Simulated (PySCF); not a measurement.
Gas-phase reaction: 2 HBr + O2 = 2 HOBr

Method: PySCF energies plus ideal-gas RRHO corrections (1 bar). † marks an energy on the PBE0/def2-TZVP geometry and frequencies; other levels use their own. 6-31G* has spherical d functions here. Open shells (unrestricted): O2 (multiplicity 3); the rest are closed-shell singlets. Br: all electrons, no relativistic terms. The harmonic model lacks anharmonicity and excited electronic states, which grow with temperature; levels with a mode under 35 cm⁻¹ are left out.

ΔH° and ΔS° at 298 K: HF/6-31G* 106 kJ, -108 J/K; M06-2X/def2-TZVP† -38 kJ, -108 J/K; PBE/def2-TZVP† -27 kJ, -108 J/K; PBE0/def2-QZVP† -26 kJ, -108 J/K; PBE0/def2-TZVP -15 kJ, -108 J/K.

With the heat capacities included, give log10 K (1 bar) at 800, 1000, 1600, 1800, 2000 K from HF/6-31G*, M06-2X/def2-TZVP†, PBE/def2-TZVP†, PBE0/def2-QZVP†, PBE0/def2-TZVP.


| T (K) | HF/6-31G* | M06-2X/def2-TZVP† | PBE/def2-TZVP† | PBE0/def2-QZVP† | PBE0/def2-TZVP |
|---|---|---|---|---|---|
| 800 | -12.7 | -3.2 | -4.0 | -4.0 | -4.8 |
| 1000 | -11.3 | -3.8 | -4.4 | -4.4 | -5.0 |
| 1600 | -9.3 | -4.6 | -4.9 | -5.0 | -5.3 |
| 1800 | -8.9 | -4.7 | -5.0 | -5.1 | -5.4 |
| 2000 | -8.7 | -4.8 | -5.1 | -5.2 | -5.4 |
